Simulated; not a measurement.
System: GeBr4, net charge 0, singlet state. 
Geometry from a B3LYP-D3(BJ)/def2-TZVP optimisation:
```
Ge
Br 1 2.3011
Br 1 2.3011 2 109.47
Br 1 2.3011 2 109.47 3 120.00
Br 1 2.3011 2 109.47 3 -120.00
```

Basis-set convergence of Hartree-Fock and CCSD correlation energies (hartree) with the program. Cores are frozen in the correlated levels unless marked. No spin-orbit coupling. Frozen are the shells of the preceding noble gas and the d and f shells that filled before the atom's block. Non-relativistic.

```tsv
basis	functions	E(HF)	E(corr, CCSD)
cc-pVDZ	135	-12365.05853	-0.57725
cc-pVTZ	215	-12365.44564	-0.79199
cc-pVQZ	340	-12365.46090	-0.86959
```

Extrapolating the two largest sets (X = 3 and 4) as X^-3: E(corr) = (64·(-0.86959) - 27·(-0.79199))/37 = -0.9262 Eh, an estimate of the basis-set limit. The largest set recovers 93.9 % of it, the smallest 62.3 %.
